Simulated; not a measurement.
## K3CO (Pm-3m): from the cell to its phonons

How does K3CO (Pm-3m) vibrate, and is this structure a minimum?

Program: an electronic-structure code. Level of theory: DFT PBEsol, scalar-relativistic, plane waves, PAW; PAW set soft_1. Results are calculated unless marked as measured.

Report form: the programs' logs are mostly left out.

## (1) The starting structure

It takes space group Pm-3m (No. 221, cubic). The conventional cell has a = 5.231 Å, b = 5.231 Å, c = 5.231 Å, α = 90.00°, β = 90.00°, γ = 90.00°. Nearest to K lie 2 O at 2.62 Å. Nearest to C lie 12 K at 3.70 Å. Nearest to O lie 6 K at 2.62 Å. Farther neighbours and most contacts between anions are not listed.

## (2) A magnetic order at the starting cell, 5 atoms

Phonons depend on the magnetic state, so simple orders are compared first, at the starting cell. This run starts ferromagnetic.

Input file input.yaml:

```yaml
crystal:
  lattice:
    - [5.231062, 0.0, 0.0]
    - [0.0, 5.231062, 0.0]
    - [0.0, 0.0, 5.231062]
  atoms:
    - { symbol: K, position: [0.0, 0.0, 0.5] }
    - { symbol: K, position: [0.0, 0.5, 0.0] }
    - { symbol: K, position: [0.5, 0.0, 0.0] }
    - { symbol: C, position: [0.5, 0.5, 0.5], spin: 1.0 }
    - { symbol: O, position: [0.0, 0.0, 0.0] }
kpoints:
  mp_grid: { grid: [6, 6, 6] }
hamiltonian:
  xc: pbesol
  pseudopotentials: { kind: paw, paw: { folder: soft_1 }, xc_functional: pbe }
scf:
  occupations: { method: gaussian, width: 0.05 }
  max_iter: 100
output:
  forces: true
  stress: true
  eigenvalues: true
  populations: true
magnetization:
  spin_polarized: true
```

On the command line:

```sh
dft run input.yaml --threads 4 --pin off --max-ram 10240MiB --backend cpu --events-out ev --progress --plain --runs-dir out
```

It took 3.7 s on 4 threads of Arm Neoverse V1, shared host; peak memory 0.46 GiB; 13 s of CPU time.

Numbers from this step:

```
magnetization          : 3.000 μB
absolute magnetization : 3.007 μB
site moments           : 0.01079, 0.01079, 0.01079, 2.427, 0.09133 μB
pressure               : -1.183 GPa
volume per atom        : 28.63 Å³
gap on the k-mesh      : 0.3673 eV
gap by spin            : 1.361, 0.3673 eV
direct gap on mesh     : 0.4367 eV
```

At this level the gap is 0.37 eV on the k-mesh of the self-consistent run, which can miss the band edges. The cell carries a net spin moment of 3.00 μB and an absolute one of 3.01 μB.

## (3) A magnetic order at the starting cell, 10 atoms

Phonons depend on the magnetic state, so simple orders are compared first, at the starting cell. This run starts antiferromagnetic, q = (0.5, 0.5, 0.5).

System of this step: K3CO (Pm-3m). Symmetry: Pm-3m, No. 221, cubic system. Conventional cell: a = 5.231 Å, b = 5.231 Å, c = 5.231 Å, α = 90.00°, β = 90.00°, γ = 90.00°. Nearest to K lie 2 O at 2.62 Å. C has 12 K at 3.70 Å nearest. Nearest to O lie 6 K at 2.62 Å. Farther neighbours and most contacts between anions are not listed.

input.yaml, the sections that differ from step 2:

```yaml
crystal:
  lattice:
    - [5.231062, 5.231062, 0.0]
    - [5.231062, 0.0, 5.231062]
    - [5.231062, 0.0, -5.231062]
  atoms:
    - { symbol: K, position: [0.0, 0.25, 0.75] }
    - { symbol: K, position: [0.0, 0.75, 0.25] }
    - { symbol: K, position: [0.5, 0.75, 0.75] }
    - { symbol: K, position: [0.5, 0.25, 0.25] }
    - { symbol: K, position: [0.0, 0.25, 0.25] }
    - { symbol: K, position: [0.0, 0.75, 0.75] }
    - { symbol: C, position: [0.5, 0.25, 0.75], spin: 1.0 }
    - { symbol: C, position: [0.5, 0.75, 0.25], spin: -1.0 }
    - { symbol: O, position: [0.0, 0.0, 0.0] }
    - { symbol: O, position: [0.0, 0.5, 0.5] }
# kpoints, hamiltonian, scf, output, magnetization: as in step 2
```

Elapsed: 6.9 s, on 4 threads; peak memory 0.84 GiB; 26 s of CPU time.

At this level the gap is 0.85 eV on the k-mesh of the self-consistent run, which can miss the band edges. The cell carries a net spin moment of 0.00 μB and an absolute one of 5.71 μB, so the moments cancel.

## (4) A magnetic order at the starting cell, 10 atoms (run 2)

Phonons depend on the magnetic state, so simple orders are compared first, at the starting cell. This run starts antiferromagnetic, q = (0, 0, 0.5).

input.yaml, the sections that differ from step 3:

```yaml
crystal:
  lattice:
    - [5.231062, 0.0, 0.0]
    - [0.0, 5.231062, 0.0]
    - [0.0, 0.0, 10.462124]
  atoms:
    - { symbol: K, position: [0.0, 0.0, 0.25] }
    - { symbol: K, position: [0.0, 0.0, 0.75] }
    - { symbol: K, position: [0.0, 0.5, 0.0] }
    - { symbol: K, position: [0.0, 0.5, 0.5] }
    - { symbol: K, position: [0.5, 0.0, 0.0] }
    - { symbol: K, position: [0.5, 0.0, 0.5] }
    - { symbol: C, position: [0.5, 0.5, 0.25], spin: 1.0 }
    - { symbol: C, position: [0.5, 0.5, 0.75], spin: -1.0 }
    - { symbol: O, position: [0.0, 0.0, 0.0] }
    - { symbol: O, position: [0.0, 0.0, 0.5] }
kpoints:
  mp_grid: { grid: [6, 6, 4] }
# hamiltonian, scf, output, magnetization: as in step 3
```

The job ended after 14 s (4 threads; peak memory 1 GiB).

The cell carries a net spin moment of 0.00 μB and an absolute one of 5.78 μB, so the moments cancel.

## (5) The orders compared

An antiferromagnetic start is carried into the relaxation if it ends more than 3 meV per atom below the ferromagnetic start.

This step gave:

| Item | Value |
| --- | --- |
| start carried on | antiferromagnetic, q = (0.5, 0.5, 0.5) |

Orders, by row:

```tsv
starting order	atoms	energy from the first start (meV/atom)	largest moment (μB)	gap on mesh (eV)	net moment of the cell (μB)	order kept
ferromagnetic	5	0	2.43	0.37	3	yes
antiferromagnetic, q = (0.5, 0.5, 0.5)	10	-3.4	2.42	0.85	0	yes
antiferromagnetic, q = (0, 0, 0.5)	10	-1.7	2.42	0.66	0	yes
```

The start carried on is the antiferromagnetic, q = (0.5, 0.5, 0.5) one.

## (6) Bringing the structure to rest

The cell and atoms are relaxed, since residual forces and stress would shift the frequencies.

input.yaml, the sections that differ from step 4:

```yaml
crystal:
  lattice:
    - [5.231062, 5.231062, 0.0]
    - [5.231062, 0.0, 5.231062]
    - [5.231062, 0.0, -5.231062]
  atoms:
    - { symbol: K, position: [0.0, 0.25, 0.75] }
    - { symbol: K, position: [0.0, 0.75, 0.25] }
    - { symbol: K, position: [0.5, 0.75, 0.75] }
    - { symbol: K, position: [0.5, 0.25, 0.25] }
    - { symbol: K, position: [0.0, 0.25, 0.25] }
    - { symbol: K, position: [0.0, 0.75, 0.75] }
    - { symbol: C, position: [0.5, 0.25, 0.75], spin: 2.66 }
    - { symbol: C, position: [0.5, 0.75, 0.25], spin: -2.66 }
    - { symbol: O, position: [0.0, 0.0, 0.0] }
    - { symbol: O, position: [0.0, 0.5, 0.5] }
kpoints:
  mp_grid: { grid: [6, 6, 6] }
scf:
  occupations: { method: gaussian, width: 0.02 }
relax:
  adjacent_minimum: "off"
  f_tol: 0.005
  max_steps: 80
  cell: { stress_tol: 0.05 }
# hamiltonian, output, magnetization: as in step 4
```

Elapsed: 25 s, on 4 threads; peak memory 0.87 GiB; 96 s of CPU time.

Relaxation path:

```tsv
step	energy less that of the first step (eV)	largest force component (eV/Å)	pressure (GPa)	volume (Å³)
1	0.0000	0.0000	-1.19	286.29
2	-0.0768	0.0000	-0.01	268.82
3*	-0.0711	0.0000	-0.05	268.82
4	-0.0716	0.0000	0.01	268.11
5*	-0.0712	0.0000	0.00	268.11
```

Relaxation steps marked * repeat the geometry before them on a plane-wave basis chosen anew for their cell, so energy and pressure can jump there.

The run keeps the 48 symmetry operations that it works with, so distortions that break them were not tested.

```tsv
cell as run	before	after	change
a (Å)	7.398	7.238	-2.2 %
b (Å)	7.398	7.238	-2.2 %
c (Å)	7.398	7.238	-2.2 %
volume (Å³/atom)	28.63	26.81	-6.3 %
```

This step gave:

```yaml
absolute_magnetization: 5.699 μB
pressure: 0.004009 GPa
gap_on_the_k_mesh: 0.7408 eV
volume_per_atom: 26.81 Å³
gap_by_spin: 0.7408, 0.7408 eV
direct_gap_on_mesh: 0.8513 eV
```

In this step the volume went from 28.63 to 26.81 Å³/atom.

## (7) Relaxing to small forces for the phonons

Phonons need a cell at rest on their own settings, so the relaxation is repeated with tight tolerances on forces and stress on the k mesh and occupations of the first response run.

input.yaml, the sections that differ from step 6:

```yaml
crystal:
  lattice:
    - [5.1179378756, 5.1179378756, 0.0]
    - [5.1179378756, 0.0, 5.1179378756]
    - [5.1179378756, 0.0, -5.1179378756]
  atoms:
    - { symbol: K, position: [0.0, 0.25, 0.75] }
    - { symbol: K, position: [0.0, 0.75, 0.25] }
    - { symbol: K, position: [0.5, 0.75, 0.75] }
    - { symbol: K, position: [0.5, 0.25, 0.25] }
    - { symbol: K, position: [0.0, 0.25, 0.25] }
    - { symbol: K, position: [0.0, 0.75, 0.75] }
    - { symbol: C, position: [0.5, 0.25, 0.75], spin: 2.64 }
    - { symbol: C, position: [0.5, 0.75, 0.25], spin: -2.64 }
    - { symbol: O, position: [0.0, 0.0, 0.0] }
    - { symbol: O, position: [0.0, 0.5, 0.5] }
relax:
  adjacent_minimum: "off"
  f_tol: 0.001
  max_steps: 60
  cell: { stress_tol: 0.01 }
# kpoints, hamiltonian, scf, output, magnetization: as in step 6
```

Wall time 12 s (4 threads); peak memory 0.83 GiB; 43 s of CPU time.

Little changed from the start: no atom moved by 0.005 Å and no cell edge by 0.1 %.

This step gave:

- pressure: 0.004008 GPa

The forces vanish by symmetry and the pressure is 0.004 GPa, within the tolerances set. The cell now holds 26.81 Å³/atom.

## (8) Zone-centre response

The zone centre is the only wavevector solved here; it holds the modes that light can see, as far as symmetry allows. The response to a homogeneous field gives the Born charges and the dielectric tensor, and its change with displacement the Raman tensors.

Changes to input.yaml since step 7:

```diff
@@ -24,4 +24,2 @@
 output:
-  forces: true
-  stress: true
   eigenvalues: true
@@ -30,6 +28,6 @@
   spin_polarized: true
-relax:
-  adjacent_minimum: "off"
-  f_tol: 0.001
-  max_steps: 60
-  cell: { stress_tol: 0.01 }
+phonons:
+  method: dfpt
+  dielectric: true
+  rigid_motions: translations
+  raman: true
```

It took 31 min on 4 threads; peak memory 7.2 GiB.

Numbers from this step:

```yaml
sum_rule_residual_before_enforcement: 9.86e-5 eV/Å²
miss_of_the_charge_sum_rule: 0.009756 e
estimated_error_of_the_dielectric_tensor: 0.02718
estimated_error_of_the_born_charges: 0.01171 e
highest_optical_mode_at_the_zone_centre_no_lo_to_term: 311.0 cm⁻¹
lowest_optical_zone_centre_mode: -56.78 cm⁻¹
mean_high_frequency_dielectric_constant: 3.976
largest_born_charge_third_of_the_trace: -2.326 e
top_of_the_zone_centre_spectrum_with_the_field: 322.9 cm⁻¹
```

Without the LO-TO term. Patterns of degenerate modes are one choice out of their space. Modes at Γ, with each element's share of the kinetic energy (negative means imaginary):

```tsv
mode	frequency (cm⁻¹)	K %	C %	O %
1	-56.8	100	0	0
2	-56.8	100	0	0
3	-56.8	100	0	0
4	-43.5	39	61	0
5	-43.5	39	61	0
6	-43.5	39	61	0
7	-42.8	24	74	2
8	-42.8	24	74	2
9	-42.8	24	74	2
10	0.0	81	8	11
11	0.0	81	8	11
12	0.0	81	8	11
13	20.0	100	0	0
14	20.0	100	0	0
15	20.0	100	0	0
16	133.8	61	39	0
17	133.8	61	39	0
18	133.8	61	39	0
19	138.9	60	18	22
20	138.9	60	18	22
21	138.9	60	18	22
22	156.3	100	0	0
23	156.3	100	0	0
24	229.8	100	0	0
25	263.5	36	0	64
26	263.5	36	0	64
27	263.5	36	0	64
28	311.0	0	0	100
29	311.0	0	0	100
30	311.0	0	0	100
```

Displacements in mode 3 (-56.8 cm⁻¹), the largest set to 1:
```
K1  -0.04  0.07  0.00
K2   0.04 -0.07  0.00
K3   1.00  0.00 -0.07
K4  -1.00  0.00  0.07
K5   0.00 -1.00  0.04
K6   0.00  1.00 -0.04
C7   0.00  0.00  0.00
C8   0.00  0.00  0.00
O9   0.00  0.00  0.00
O10  0.00  0.00  0.00
```

Displacements in mode 15 (20.0 cm⁻¹), the largest set to 1:
```
K1  -0.04 -1.00  0.00
K2  -0.04 -1.00  0.00
K3   0.04  0.00  0.19
K4   0.04  0.00  0.19
K5   0.00  1.00 -0.19
K6   0.00  1.00 -0.19
C7   0.00  0.00  0.00
C8   0.00  0.00  0.00
O9   0.00  0.00  0.00
O10  0.00  0.00  0.00
```

Optical modes at the zone centre, without and with the macroscopic field of the longitudinal modes; each column is sorted by frequency, so a row need not hold one and the same mode. Modes with and without the field, by row:

```tsv
rank among optical modes	no field (cm⁻¹)	q along (1, 0, 0) (cm⁻¹)
1	-56.8	-56.8
2	-56.8	-56.8
3	-56.8	-56.8
4	-43.5	-43.5
5	-43.5	-43.5
6	-43.5	-43.5
7	-42.8	-42.8
8	-42.8	-42.8
9	-42.8	20
10	20	20
11	20	20
12	20	97.1
13	133.8	133.8
14	133.8	133.8
15	133.8	133.8
16	138.9	138.9
17	138.9	138.9
18	138.9	148.9
19	156.3	156.3
20	156.3	156.3
21	229.8	229.8
22	263.5	263.5
23	263.5	263.5
24	263.5	311
25	311	311
26	311	311
27	311	322.9
```

Born charge (rows field, columns displacement) (e), principal values of the symmetric part by kind of site:

```tsv
atom	atoms with these values	low	middle	high	mean
K1	6	1.13	1.13	1.13	1.13
C7	2	-1.06	-1.06	-1.06	-1.06
O9	2	-2.33	-2.33	-2.33	-2.33
```

In full for K1:

```
1.13 0.00 0.00
0.00 1.13 0.00
0.00 0.00 1.13
```

High-frequency dielectric tensor:

```
3.98 0.00 0.00
0.00 3.98 0.00
0.00 0.00 3.98
```

Transverse modes; imaginary modes are left out. Lines of the infrared spectrum (strongest = 100):

```tsv
position (cm⁻¹)	relative intensity
20	0.0
134	0.0
139	8.2
156	0.0
230	0.0
264	100
311	0.0
```

Before it was imposed, the acoustic sum rule was missed by 9.9e-5 eV/Å² and the charge sum rule by 0.0098 e. Small misses are needed for a sound result but don't prove that mesh and cutoff are converged. The lowest optical mode is imaginary, 56.8i cm⁻¹, so the energy falls along it.

## (9) Another isotope, element C, natural mass 12.011 amu

An isotope changes the mass and not the force constants, so no new electronic calculation is needed; the shifts show which modes move this element.

The same force constants with the mass of C changed from 12.011 to 13.003 u (phonopy, no LO-TO term). Both lists are sorted by frequency; levels can cross, so a row need not hold one and the same mode. Modes under 3 cm⁻¹ are left out. Isotope shifts, by row:

```tsv
q	rank	natural mass (cm⁻¹)	changed mass (cm⁻¹)
0 0 0	1	-56.78	-56.78
0 0 0	2	-56.78	-56.78
0 0 0	3	-56.78	-56.78
0 0 0	4	-43.5	-42.45
0 0 0	5	-43.5	-42.45
0 0 0	6	-43.5	-42.45
0 0 0	7	-42.82	-41.59
0 0 0	8	-42.82	-41.59
0 0 0	9	-42.82	-41.59
0 0 0	13	20.04	20.04
0 0 0	14	20.04	20.04
0 0 0	15	20.04	20.04
0 0 0	16	133.8	131.8
0 0 0	17	133.8	131.8
0 0 0	18	133.8	131.8
0 0 0	19	138.9	137.9
0 0 0	20	138.9	137.9
0 0 0	21	138.9	137.9
0 0 0	22	156.3	156.3
0 0 0	23	156.3	156.3
0 0 0	24	229.8	229.8
0 0 0	25	263.5	263.5
0 0 0	26	263.5	263.5
0 0 0	27	263.5	263.5
0 0 0	28	311	311
0 0 0	29	311	311
0 0 0	30	311	311
```

A mode of this element alone would shift by -3.89 %. The highest zone-centre frequency without the field goes from 311.0 to 311.0 cm⁻¹ (+0.0 %).

## (10) Isotope substitution, element K, natural mass 39.0983 amu

The same for K, from 39.10 to 40.96 u.

A mode of this element alone would shift by -2.30 %. The highest zone-centre frequency without the field goes from 311.0 to 311.0 cm⁻¹ (+0.0 %).

## (11) Isotope substitution, element O, natural mass 15.999 amu

The same for O, from 16.00 to 18.00 u.

A mode of this element alone would shift by -5.72 %. The highest zone-centre frequency without the field goes from 311.0 to 293.2 cm⁻¹ (-5.7 %).

## (12) What came out

```yaml
space_group_after_relaxation_within_0p01_a: Pm-3m
volume_per_atom: 26.8 Å³
gap_on_the_k_mesh: 0.741 eV
highest_optical_mode_at_the_zone_centre_no_lo_to_term: 311 cm⁻¹
top_of_the_zone_centre_spectrum_with_the_field: 323 cm⁻¹
lowest_optical_zone_centre_mode: -56.8 cm⁻¹
mean_high_frequency_dielectric_constant: 3.98
largest_born_charge_third_of_the_trace: -2.33 e
imaginary_modes_at_gamma_the_only_wavevector_solved: yes
net_magnetic_moment_of_the_cell_as_run: 0 μB
```

A zone-centre mode is imaginary (56.8i cm⁻¹), so this structure is not a minimum of the energy. Without the field, the optical modes at Γ span -57 to 311 cm⁻¹ (negative means imaginary). No dispersion was computed. The highest mode in this list at Γ, 311.0 cm⁻¹, is mostly motion of O (100 % of the kinetic energy). With the macroscopic field of the longitudinal modes the top of the zone-centre spectrum lies at 323 cm⁻¹, against 311 cm⁻¹ without it. Among the real modes, the strongest infrared line is at 264 cm⁻¹. The magnetic order is imposed (antiferromagnetic, q = (0.5, 0.5, 0.5), in the reciprocal basis of the primitive cell) and the runs use its cell of 10 atoms, a multiple of the chemical cell, so that Γ here also holds zone-boundary modes of the chemical cell; it can lower the symmetry of the database entry. The magnetic state is the one that the run reached from its starting moments; a lower one was not ruled out. The PAW files were made for PBE and serve the other functionals too. These are harmonic frequencies at zero temperature: anharmonic shifts, linewidths and thermal expansion are left out.

[Logs are printed without paths, hosts, clocks, repeated set-up lines and the standing remarks that a program may print on its own settings, such as how far it seeks lower states.]

[Hosts, paths, dates, database ids (printed as entryN), source tags and the programs' standing remarks are cut or masked in the printed files.]
